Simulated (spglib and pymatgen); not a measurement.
Space group Imma (No. 74); a = 4.3666 Å, b = 6.8046 Å, c = 7.4723 Å, α = β = γ = 90.00°

```csv
atom,site,symmetry,x,y,z
Lu,4e,mm2,0.0000,0.2500,0.5273
Zn,8h,m..,0.0000,0.0404,0.1660
```

**Question.** Generate every atomic position in the conventional cell.

**Answer.** 12 atoms, in fractional coordinates:

```tsv
atom	x	y	z
Lu	0.0000	0.2500	0.5273
Lu	0.0000	0.7500	0.4727
Lu	0.5000	0.2500	0.9727
Lu	0.5000	0.7500	0.0273
Zn	0.0000	0.0404	0.1660
Zn	0.0000	0.4596	0.1660
Zn	0.0000	0.5404	0.8340
Zn	0.0000	0.9596	0.8340
Zn	0.5000	0.0404	0.3340
Zn	0.5000	0.4596	0.3340
Zn	0.5000	0.5404	0.6660
Zn	0.5000	0.9596	0.6660
```

The structure is the DFT-relaxed one (GGA, GGA+U or r2SCAN) of Materials Project entry mp-1024948. (spglib and pymatgen; tolerance 0.01 Å.)
